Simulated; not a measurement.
Job for the program: R-PBE/def2-TZVPP on C5H5NO (SMILES O=c1cccc[nH]1).

Input for the program:
```yaml
crystal:
  periodic: [false, false, false]
  atoms:
    - {symbol: O, position_ang: [2.63109760, 0.34726223, 0.09681608]}
    - {symbol: C, position_ang: [1.41526852, 0.23828409, 0.05271546]}
    - {symbol: C, position_ang: [0.44555507, 1.31216037, 0.03238125]}
    - {symbol: C, position_ang: [-0.89030927, 1.06503386, -0.01765170]}
    - {symbol: C, position_ang: [-1.39928825, -0.26186195, -0.05245931]}
    - {symbol: C, position_ang: [-0.50929237, -1.28608926, -0.03428121]}
    - {symbol: N, position_ang: [0.82526631, -1.03764440, 0.01567319]}
    - {symbol: H, position_ang: [0.84300629, 2.31636913, 0.05916324]}
    - {symbol: H, position_ang: [-1.58626114, 1.89515499, -0.03145289]}
    - {symbol: H, position_ang: [-2.45891979, -0.45995096, -0.09217265]}
    - {symbol: H, position_ang: [-0.80109671, -2.32662637, -0.05769642]}
    - {symbol: H, position_ang: [1.48487374, -1.80209172, 0.02906496]}
basis:
  gaussian:
    orbitals: def2-TZVPP
hamiltonian:
  xc: {name: PBE}
scf: {lower_state_search: off}
```

Problem. What total energy does the run end on?

Solution. -323.2644 hartree.

Problem. How many basis functions does it have, and what does it roughly cost on one machine?

Solution. 287 functions; very roughly 5 core-seconds.
